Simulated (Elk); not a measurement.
Input and output of a self-consistent single point for Pb (Fm-3m, 1 atom in the cell) (Elk).

Level of theory: Elk 10.2.4 with PBE, all-electron FP-LAPW, Elk's shipped species files, default APW+lo basis.

The change in words: lattice scaled by 0.98. Reference geometry:
```yaml
crystal:
  lattice:
    - [0.00000, 2.51970, 2.51970]
    - [2.51970, 0.00000, 2.51970]
    - [2.51970, 2.51970, 0.00000]
  atoms:
    - { symbol: Pb, position: [0.00000, 0.00000, 0.00000] }
```

Reference input (self-consistent single point, DFT, PBE, all-electron FP-LAPW, Elk's shipped species files, default APW+lo basis): xctype = 20; swidth = 0.00367493 Ha; ngridk = 8 8 8; maxscl = 100. This run's input differs from it in these lines:

```diff
@@ -13,3 +13,3 @@
 scale
-  6.733846587
+  6.599169816
```

Output, abridged:

```
│ Self-consistent loop started │
│ Loop number : 1 │
 total energy                :     -20934.8135785
│ Loop number : 2 │
 total energy                :     -20934.8129583
RMS change in Kohn-Sham potential (target) :   0.1849246571     (  0.1000000000E-05)
Absolute change in total energy (target)   :   0.6201630204E-03 (  0.1000000000E-03)
│ Loop number : 3 │
 total energy                :     -20934.1900607
RMS change in Kohn-Sham potential (target) :   0.1640130172     (  0.1000000000E-05)
Absolute change in total energy (target)   :   0.6230526337     (  0.1000000000E-03)
│ Loop number : 4 │
   [... lines left out ...]
Absolute change in total energy (target)   :   0.1051840023E-02 (  0.1000000000E-03)
│ Loop number : 13 │
 total energy                :     -20928.7942225
RMS change in Kohn-Sham potential (target) :   0.1242859609E-06 (  0.1000000000E-05)
Absolute change in total energy (target)   :   0.2796750778E-03 (  0.1000000000E-03)
│ Loop number : 14 │
 total energy                :     -20928.7942178
RMS change in Kohn-Sham potential (target) :   0.2688955396E-07 (  0.1000000000E-05)
Absolute change in total energy (target)   :   0.7460045163E-04 (  0.1000000000E-03)
Convergence targets achieved

│ Loop number : 15 │

Energies :
 Fermi                       :     0.228864420942
 total energy                :     -20928.7942204

Density of states at Fermi energy :    11.70282122
 (states/Hartree/unit cell)

Estimated indirect band gap :   0.9438126919E-02
 from k-point     14 to k-point     16
Estimated direct band gap   :   0.5603965509E-01
 at k-point     17

Charges :
 core                        :    68.00000000
 valence                     :    14.00000000
 interstitial                :    1.675902141
 muffin-tins (core leakage)
  species :    1 (Pb)
   atom    1                 :    80.32409786     (  0.1194200565E-02)
 total in muffin-tins        :    80.32409786
 total calculated charge     :    81.99894913
 total charge                :    82.00000000
 error                       :   0.1050867857E-02

│ Self-consistent loop stopped │
```

The run converged in 15 iterations. The count includes the last loop, which Elk runs after its targets are met. Against the reference run the free energy goes up by 17.1 meV/atom.

The starting cell comes from a database of computed structures (which also holds hypothetical and non-ambient phases and stackings), without a prior relaxation at this level. Its lattice was rescaled by a random factor within 2.5 % of one. For this run, on top of that: lattice scaled by 0.98. Spin-orbit coupling is off. Values depend on the basis (sphere radii, cutoffs, local orbitals), which need not be converged. The log's line on a gap gives a spacing of levels on this mesh, which the program prints for metals too.
